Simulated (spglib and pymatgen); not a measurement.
**EuCdAu in Pnma**

Space group Pnma (No. 62); a = 7.5739 Å, b = 4.4296 Å, c = 8.9365 Å, α = β = γ = 90.00°

```csv
atom,site,symmetry,x,y,z
Eu,4c,.m.,0.0418,0.2500,0.1824
Cd,4c,.m.,0.1413,0.2500,0.5606
Au,4c,.m.,0.2458,0.7500,0.3724
```

All Au atoms are moved by 0.15 Å along [001], the rest is kept.

**Question.** What space group results, and how do the sites split?

**Answer.** Orthorhombic, point group mm2 (order 4, from 8), Pearson symbol oP12. Sites in one of the equivalent settings:

Space group Pmn2₁ (No. 31); a = 4.430 Å, b = 7.574 Å, c = 8.936 Å, α = β = γ = 90.00°

```
atom  site  symmetry       x       y       z
----  ----  --------  ------  ------  ------
Eu      2a       m..  0.0000  0.2917  0.3176
Eu      2a       m..  0.0000  0.7917  0.1824
Cd      2a       m..  0.5000  0.1087  0.0606
Cd      2a       m..  0.0000  0.3913  0.9394
Au      2a       m..  0.0000  0.0042  0.8556
Au      2a       m..  0.5000  0.4958  0.1108
```

The structure is the DFT-relaxed one (GGA, GGA+U or r2SCAN) of Materials Project entry mp-11084. By spglib and pymatgen, symprec 0.01 Å.
